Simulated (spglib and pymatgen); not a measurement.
LaCoO₃: one structure

An unreduced description of a crystal follows.

```
CELL_PARAMETERS angstrom
      0.00000     3.81682     0.00000
     -3.81682    -3.81682     0.00000
      0.00000     0.00000     3.81682
ATOMIC_POSITIONS crystal
  Co 0.45912 0.25065 0.67565
  La 0.45912 0.75065 0.17565
  O  0.45912 0.25065 0.17565
  O  0.95912 0.25065 0.67565
  O  0.95912 0.75065 0.67565
```

**Question.** Find the space group, the conventional cell and the occupied Wyckoff positions.

**Answer.** Cubic, point group m-3m, Pearson symbol cP5, cubic perovskite structure; the primitive cell holds 5 atoms. Sites, in one of the equivalent choices of origin:

Space group Pm-3m (No. 221); a = 3.817 Å, b = 3.817 Å, c = 3.817 Å, α = 90.00°, β = 90.00°, γ = 90.00°

```
atom  site  symmetry       x       y       z
----  ----  --------  ------  ------  ------
La      1b      m-3m  0.5000  0.5000  0.5000
Co      1a      m-3m  0.0000  0.0000  0.0000
O       3d    4/mm.m  0.0000  0.0000  0.5000
```

Structure: Materials Project mp-573180, relaxed with DFT. By spglib and pymatgen, symprec 0.01 Å.
